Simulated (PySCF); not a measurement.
Si(H)2(vinyl)2 (C4H8Si), SMILES C=C[SiH2]C=C.

The structure is a stationary point at B3LYP-D3(BJ)/def2-SVP. Other conformers were not sampled.

Calculation: PBE/def2-TZVP in PySCF.

Symmetry labels are those of the subgroup C2 that the program uses (full group C2).

Computed valence orbital energies around the gap with their symmetry:
| orbital | symmetry | energy (eV) |
|---|---|---|
| HOMO−7 | A | -10.74 |
| HOMO−6 | B | -9.85 |
| HOMO−5 | A | -9.65 |
| HOMO−4 | B | -8.14 |
| HOMO−3 | A | -7.88 |
| HOMO−2 | B | -7.49 |
| HOMO−1 | A | -6.84 |
| HOMO | B | -6.68 |
| LUMO | A | -1.71 |
| LUMO+1 | B | -1.21 |
| LUMO+2 | B | 0.48 |
| LUMO+3 | A | 0.65 |
